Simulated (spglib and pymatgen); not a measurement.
CeNdSi₂: a form to analyse

```
CELL_PARAMETERS angstrom
      3.95727     0.00000     0.00000
      0.00000     5.93879     0.00000
      0.00000     0.00000     8.26766
ATOMIC_POSITIONS crystal
  Ce 0.00000 0.13552 0.67999
  Ce 0.00000 0.86448 0.17999
  Nd 0.50000 0.36504 0.31986
  Nd 0.50000 0.63496 0.81986
  Si 0.00000 0.63211 0.53301
  Si 0.00000 0.36789 0.03301
  Si 0.50000 0.86963 0.46713
  Si 0.50000 0.13037 0.96713
```

**Question.** Give the reciprocal lattice vectors (with 2π) and the volume of the Brillouin zone.

**Answer.** rows in 1/Å:
```
1.5878  0.0000  0.0000
0.0000  1.0580  0.0000
0.0000  0.0000  0.7600
```

Zone volume 1.277 Å⁻³.

**Question.** How many irreducible k-points remain of a Γ-centred 6×4×4 mesh, with time reversal?

**Answer.** 36 of 96.

The structure is the DFT-relaxed one (GGA, GGA+U or r2SCAN) of Materials Project entry mp-1226607. Worked out with spglib and pymatgen to 0.01 Å.
